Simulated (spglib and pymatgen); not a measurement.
Space group I4/mmm (No. 139); a = 8.4267 Å, b = 8.4267 Å, c = 3.7750 Å, α = 90.00°, β = 90.00°, γ = 90.00°

```
atom  site  symmetry       x       y       z
----  ----  --------  ------  ------  ------
V       8i      m2m.  0.0000  0.2953  0.0000
O       8j      m2m.  0.1512  0.5000  0.0000
O       8h      m.2m  0.1573  0.1573  0.0000
```

In the conventional cell, repeated periodically, the V atom at (0.0000, 0.2953, 0.0000) of the first cell is removed; no atom relaxes.

Question: Which space group has the crystal after this change?

Answer: Orthorhombic, point group mm2 (order 4, from 16), Pearson symbol oP23. Geometry alone; nothing is said of energy. Sites in one of the equivalent settings:

Space group Pmm2 (No. 25); a = 3.775 Å, b = c = 8.427 Å, α = β = γ = 90.00°

| atom | site | symmetry | x | y | z |
|---|---|---|---|---|---|
| V | 1a | mm2 | 0.0000 | 0.0000 | 0.7047 |
| V | 2h | m.. | 0.5000 | 0.2047 | 0.5000 |
| O | 1c | mm2 | 0.5000 | 0.0000 | 0.3488 |
| O | 1c | mm2 | 0.5000 | 0.0000 | 0.6512 |
| O | 2g | m.. | 0.0000 | 0.1512 | 0.5000 |
| O | 2h | m.. | 0.5000 | 0.6573 | 0.6573 |
| O | 2g | m.. | 0.0000 | 0.8427 | 0.8427 |
| V | 1d | mm2 | 0.5000 | 0.5000 | 0.2047 |
| V | 1d | mm2 | 0.5000 | 0.5000 | 0.7953 |
| V | 2g | m.. | 0.0000 | 0.2953 | 0.0000 |
| O | 1b | mm2 | 0.0000 | 0.5000 | 0.8488 |
| O | 1b | mm2 | 0.0000 | 0.5000 | 0.1512 |
| O | 2h | m.. | 0.5000 | 0.3488 | 0.0000 |
| O | 2g | m.. | 0.0000 | 0.1573 | 0.1573 |
| O | 2h | m.. | 0.5000 | 0.3427 | 0.3427 |

The structure is the DFT-relaxed one (GGA, GGA+U or r2SCAN) of Materials Project entry mp-20593. Worked out with spglib and pymatgen to 0.01 Å.
